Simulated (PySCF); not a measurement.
Gas-phase reaction: 2 B + 4 H + SN = H2BNH2 + BS

Computed with PySCF and rigid-rotor harmonic-oscillator thermochemistry at 1 bar. † marks an energy on the PBE0/def2-TZVP geometry and frequencies; other levels use their own. Open shells (unrestricted): B (multiplicity 2, electronic degeneracy 6), H (multiplicity 2), SN (multiplicity 2, electronic degeneracy 4), BS (multiplicity 2); the rest are closed-shell singlets. Spin-orbit splitting is ignored; it lowers the true energy and changes the entropy of B, SN. B3LYP is the form with VWN-RPA correlation. H2BNH2: computed as isolated molecules; such fragments, hydroxides, amides, oligomers or adducts are transient or little studied in the gas. The harmonic model lacks anharmonicity and excited electronic states, which grow with temperature; levels with a mode under 35 cm⁻¹ are left out.

ΔH° and ΔS° at 298 K: B3LYP/def2-TZVP† -2093 kJ, -544 J/K; PBE/def2-SVP -2134 kJ, -544 J/K; PBE/def2-TZVP† -2092 kJ, -544 J/K; PBE0/def2-SVP† -2147 kJ, -544 J/K; r2SCAN/def2-TZVP† -2122 kJ, -544 J/K.

**Question.** With the heat capacities included, give log10 K (1 bar) at 500, 1400, 1600, 1800, 2000 K from B3LYP/def2-TZVP†, PBE/def2-SVP, PBE/def2-TZVP†, PBE0/def2-SVP†, r2SCAN/def2-TZVP†.

**Answer.** 
```json
[
 {"T (K)": "500", "B3LYP/def2-TZVP†": "189.8", "PBE/def2-SVP": "194.1", "PBE/def2-TZVP†": "189.7", "PBE0/def2-SVP†": "195.4", "r2SCAN/def2-TZVP†": "192.8"},
 {"T (K)": "1400", "B3LYP/def2-TZVP†": "47.5", "PBE/def2-SVP": "49.1", "PBE/def2-TZVP†": "47.4", "PBE0/def2-SVP†": "49.5", "r2SCAN/def2-TZVP†": "48.5"},
 {"T (K)": "1600", "B3LYP/def2-TZVP†": "37.5", "PBE/def2-SVP": "38.9", "PBE/def2-TZVP†": "37.5", "PBE0/def2-SVP†": "39.3", "r2SCAN/def2-TZVP†": "38.4"},
 {"T (K)": "1800", "B3LYP/def2-TZVP†": "29.7", "PBE/def2-SVP": "31.0", "PBE/def2-TZVP†": "29.7", "PBE0/def2-SVP†": "31.3", "r2SCAN/def2-TZVP†": "30.6"},
 {"T (K)": "2000", "B3LYP/def2-TZVP†": "23.5", "PBE/def2-SVP": "24.7", "PBE/def2-TZVP†": "23.5", "PBE0/def2-SVP†": "24.9", "r2SCAN/def2-TZVP†": "24.3"}
]
```
